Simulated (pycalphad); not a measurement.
Computed with pycalphad from the COST 507 light-alloy database (1999), at 1 atm. The data set is of 1999 and partly superseded. Phase fractions are per mole of atoms.

**Question.** Give the equilibrium state of Ta-5.532Al (wt.%) at 2600 K.

**Answer.** 
```
T = 2600.00 K, P = 101325 Pa, N = 1 mol of atoms
G = -208833 J/mol, H = 74857 J/mol, S = 109.11 J/(mol K)  (SER reference)
chemical potentials (J/mol): Ta -199222, Al -233303
phase             fraction      x(Ta)      x(Al)
LIQUID              0.9888     0.7154     0.2846
BCC_A2              0.0112     0.9452     0.0548
```

**Question.** Give the equilibrium state of Ta-5.532Al (wt.%) at 2250 K.

**Answer.** 
```
T = 2250.00 K, P = 101325 Pa, N = 1 mol of atoms
G = -172286 J/mol, H = 34929 J/mol, S = 92.10 J/(mol K)  (SER reference)
chemical potentials (J/mol): Ta -165952, Al -188416
phase             fraction      x(Ta)      x(Al)
SIGMA               0.9948     0.7185     0.2815
LIQUID              0.0052     0.6283     0.3717
```

Database names, with the compositions (at.%) that they take in these runs: SIGMA: Ta 72 Al 28. BCC_A2 is bcc.
